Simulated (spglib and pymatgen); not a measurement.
# Cs2CrCl4 structure problem

A powder of Cs2CrCl4 is tetragonal.

Simulated powder pattern, Ag Kα, λ = 0.560885 Å (kinematic, ideal powder, no thermal factors, no anomalous dispersion; the 18 strongest lines at most, above 1 %, up to 2θ = 30°):

```json
[
 {"2θ (°)": "7.65", "I/Imax (%)": "19"},
 {"2θ (°)": "8.52", "I/Imax (%)": "100"},
 {"2θ (°)": "8.91", "I/Imax (%)": "93"},
 {"2θ (°)": "11.48", "I/Imax (%)": "29"},
 {"2θ (°)": "11.75", "I/Imax (%)": "94"},
 {"2θ (°)": "12.61", "I/Imax (%)": "82"},
 {"2θ (°)": "14.55", "I/Imax (%)": "20"},
 {"2θ (°)": "14.76", "I/Imax (%)": "15"},
 {"2θ (°)": "15.24", "I/Imax (%)": "47"},
 {"2θ (°)": "17.09", "I/Imax (%)": "37"},
 {"2θ (°)": "17.87", "I/Imax (%)": "30"},
 {"2θ (°)": "19.90", "I/Imax (%)": "22"},
 {"2θ (°)": "20.00", "I/Imax (%)": "21"},
 {"2θ (°)": "21.20", "I/Imax (%)": "18"},
 {"2θ (°)": "21.29", "I/Imax (%)": "19"},
 {"2θ (°)": "21.44", "I/Imax (%)": "33"},
 {"2θ (°)": "27.86", "I/Imax (%)": "16"},
 {"2θ (°)": "28.43", "I/Imax (%)": "14"}
]
```

Question: What lattice and cell parameters give these lines?

Answer: Centring I, a = b = 5.1078 Å, c = 16.8204 Å, α = β = γ = 90.00°. Lines: 7.65° (004), 8.52° (103), 8.91° (110), 11.48° (006), 11.75° (114), 12.61° (200), 14.55° (116), 14.76° (204), 15.24° (213), 17.09° (206), 17.87° (220), 19.90° (208), 20.00° (310), 21.20° (1 1 10), 21.29° (226), 21.44° (314), 27.86° (3 1 10), 28.43° (420). The structure behind the pattern has space group I4/mmm (No. 139); the lines alone need not fix it.

Structure: Materials Project mp-28497, relaxed with DFT. Analysis: spglib and pymatgen, 0.01 Å.
